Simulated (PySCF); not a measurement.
Gas-phase reaction: 2 (CH3)2SiCl2 + 2 CH3CCl3 ⇌ 2 SiH3Cl + 4 CHCl2 + C4H8 (cis-2-butene)

Computed with PySCF and rigid-rotor harmonic-oscillator thermochemistry at 1 bar. S°(298 K) at PBE0/def2-TZVP differs from the NASA 1993 table for C4H8 (cis-2-butene) (-6 J/mol/K); whether the harmonic model or the table's entry is off was not settled. † marks an energy on the PBE0/def2-TZVP geometry and frequencies; other levels use their own. 6-31G* has spherical d functions here. Open shells (unrestricted): CHCl2 (multiplicity 2); the rest are closed-shell singlets. B3LYP is the form with VWN-RPA correlation. CHCl2: computed as isolated molecules; such fragments, hydroxides, amides, oligomers or adducts are transient or little studied in the gas. The harmonic model lacks anharmonicity and excited electronic states, which grow with temperature; levels with a mode under 35 cm⁻¹ are left out. Internal rotation in (CH3)2SiCl2, CH3CCl3, C4H8 (cis-2-butene) is treated as a harmonic vibration of one conformer, which makes the entropy rough.

```tsv
level	ΔE electronic, kJ	ΔH°(298 K), kJ	ΔS°(298 K), J/K	ΔG°(1400 K), kJ
B3LYP/def2-TZVP†	1200	1135	566	372
HF/6-31G*	1063	997	573	225
HF/def2-TZVP†	1051	986	566	223
M06-2X/def2-TZVP†	1351	1287	566	524
PBE/def2-SVP	1274	1211	560	459
PBE0/def2-SVP†	1312	1247	566	484
PBE0/def2-TZVP	1276	1212	566	449
r2SCAN/def2-TZVP†	1276	1212	566	449
ωB97X-V/def2-TZVP†	1332	1268	566	505
```
ΔH° is lowest at HF/def2-TZVP† and highest at M06-2X/def2-TZVP†. No reference value is set beside these.
